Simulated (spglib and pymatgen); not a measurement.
Simulated powder pattern, Co Kα, λ = 1.79026 Å (kinematic, ideal powder, no thermal factors, no anomalous dispersion; the 14 strongest lines at most, above 1 %, up to 2θ = 90°):

| 2θ (°) | I/Imax (%) |
|---|---|
| 38.11 | 19 |
| 39.89 | 11 |
| 41.40 | 31 |
| 42.03 | 13 |
| 42.45 | 100 |
| 45.48 | 13 |
| 48.36 | 13 |
| 48.92 | 13 |
| 51.66 | 13 |
| 53.96 | 35 |
| 56.35 | 11 |
| 58.51 | 30 |
| 65.20 | 24 |
| 83.64 | 22 |

Q: To which candidate does the pattern belong?
A) Ce4Ni3Pt, Pmm2 (No. 25), a = 3.7071 Å, b = 4.2914 Å, c = 10.6455 Å, α = β = γ = 90.00°
B) Ce6Ni20As13, P-6 (No. 174), a = b = 13.2088 Å, c = 3.9462 Å, α = β = 90.00°, γ = 120.00°
C) CeZn2Ni3, P6/mmm (No. 191), a = b = 5.1488 Å, c = 3.8694 Å, α = β = 90.00°, γ = 120.00°
D) CeZnNi4, P-6m2 (No. 187), a = b = 4.9902 Å, c = 3.8932 Å, α = β = 90.00°, γ = 120.00°

A: B, Ce6Ni20As13, P-6 (No. 174), a = b = 13.2088 Å, c = 3.9462 Å, α = β = 90.00°, γ = 120.00°

Other candidates: CeZnNi4, DFT-relaxed, Materials Project mp-1226673; Ce4Ni3Pt, DFT-relaxed, Materials Project mp-1226998; CeZn2Ni3, DFT-relaxed, Materials Project mp-1226538.

Structure: Materials Project mp-1214373, relaxed with DFT. By spglib and pymatgen, symprec 0.01 Å.
